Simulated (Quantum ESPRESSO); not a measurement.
# Electric field gradients in Cs2ScInF6

```yaml
crystal:
  lattice:
    - [0.00000, 4.73976, 4.73976]
    - [4.73976, 0.00000, 4.73976]
    - [4.73976, 4.73976, 0.00000]
  atoms:
    - { symbol: Cs, position: [0.75000, 0.75000, 0.75000] }
    - { symbol: Cs, position: [0.25000, 0.25000, 0.25000] }
    - { symbol: Sc, position: [0.00000, 0.00000, 0.00000] }
    - { symbol: In, position: [0.50000, 0.50000, 0.50000] }
    - { symbol: F, position: [0.78405, 0.21595, 0.21595] }
    - { symbol: F, position: [0.21595, 0.78405, 0.78405] }
    - { symbol: F, position: [0.21595, 0.78405, 0.21595] }
    - { symbol: F, position: [0.78405, 0.21595, 0.78405] }
    - { symbol: F, position: [0.21595, 0.21595, 0.78405] }
    - { symbol: F, position: [0.78405, 0.78405, 0.21595] }
```
The geometry is a computed Materials Project entry, not a measured one. It is Cs2ScInF6 in Fm-3m; whether this form has been observed was not checked. Stability against distortions was not tested. The run has no spin polarisation.

Computed: field gradients by the PAW reconstruction of the field gradient on a scalar-relativistic PBE ground state (a modified build of Quantum ESPRESSO, JTH datasets), 22.5 Ha, k-mesh 4×4×4 through Γ.

```tsv
site	site symmetry	Vzz (a.u.)	η_Q	∣C_Q∣ (MHz)
Cs (atoms 1, 2)	-43m	0	–	0 (¹³³Cs)
Sc (atom 3)	m-3m	0	–	0 (⁴⁵Sc)
In (atom 4)	m-3m	0	–	0 (¹¹⁵In)
F (atoms 5, 6, 7, 8, 9, 10)	4mm	0.331	0.00	–
```

Quadrupole moments taken as inputs (sizes, barn, from the tables of PySCF and pymatgen): ¹³³Cs 0.00343, ⁴⁵Sc 0.22, ¹¹⁵In 0.77.

Convention: |Vzz| is the largest principal value, η_Q = (Vxx − Vyy)/Vzz, |C_Q| = |eQVzz/h|. Cores are frozen. Against all-electron runs on small test molecules, this scheme's |Vzz| missed by −6 to +4 % (−29 % in KF) on F. Static lattice: thermal averaging is not included.
